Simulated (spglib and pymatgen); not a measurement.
Simulated powder pattern, Cu Kα1, λ = 1.54056 Å (kinematic, ideal powder, no thermal factors, no anomalous dispersion; the 14 strongest lines at most, above 1 %, up to 2θ = 90°):

```csv
2θ (°),I/Imax (%)
17.51,29
33.15,38
34.09,16
35.44,20
36.10,54
36.53,49
36.81,93
36.96,32
38.44,100
40.84,44
45.23,16
67.04,16
74.24,14
79.01,18
```

Q: To which candidate does the pattern belong?
A) YbBPd3, Pm-3m (No. 221), a = b = c = 4.2819 Å, α = β = γ = 90.00°
B) SrBPd4, Pnma (No. 62), a = 6.1500 Å, b = 5.5796 Å, c = 12.0197 Å, α = β = γ = 90.00°
C) Sr3(B3Rh4)2, Fmmm (No. 69), a = 5.5784 Å, b = 9.9832 Å, c = 17.1046 Å, α = β = γ = 90.00°
D) Sr(BS2)2, R-3, hexagonal axes (No. 148), a = b = 8.6783 Å, c = 21.8849 Å, α = β = 90.00°, γ = 120.00°

A: B, SrBPd4, Pnma (No. 62), a = 6.1500 Å, b = 5.5796 Å, c = 12.0197 Å, α = β = γ = 90.00°

Other candidates: Sr3(B3Rh4)2, DFT-relaxed, Materials Project mp-568771; Sr(BS2)2, DFT-relaxed, Materials Project mp-11012; YbBPd3, DFT-relaxed, Materials Project mp-10135.

The structure is the DFT-relaxed one (GGA, GGA+U or r2SCAN) of Materials Project entry mp-1191090. Worked out with spglib and pymatgen to 0.01 Å.
